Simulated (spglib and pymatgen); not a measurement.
HoGa: a form to analyse

```yaml
crystal:
  lattice:
    - [2.15052, -5.37207, 0.00000]
    - [2.15052, 5.37207, 0.00000]
    - [0.00000, 0.00000, 4.02481]
  atoms:
    - { symbol: Ho, position: [0.86115, 0.13885, 0.75000] }
    - { symbol: Ho, position: [0.13885, 0.86115, 0.25000] }
    - { symbol: Ga, position: [0.57546, 0.42454, 0.75000] }
    - { symbol: Ga, position: [0.42454, 0.57546, 0.25000] }
```

### Question
Compute the reciprocal basis b1, b2, b3 (a_i·b_j = 2π δ_ij).

### Answer
rows in 1/Å:
```
 1.4609  -0.5848   0.0000
 1.4609   0.5848   0.0000
 0.0000   0.0000   1.5611
```

Zone volume 2.667 Å⁻³.

### Question
Reduce the Γ-centred 8×8×8 Monkhorst–Pack mesh by symmetry and time reversal: how many points are left?

### Answer
105 of 512.

Coordinates from mp-1018073 of the Materials Project (computed, not measured). (spglib and pymatgen; tolerance 0.01 Å.)
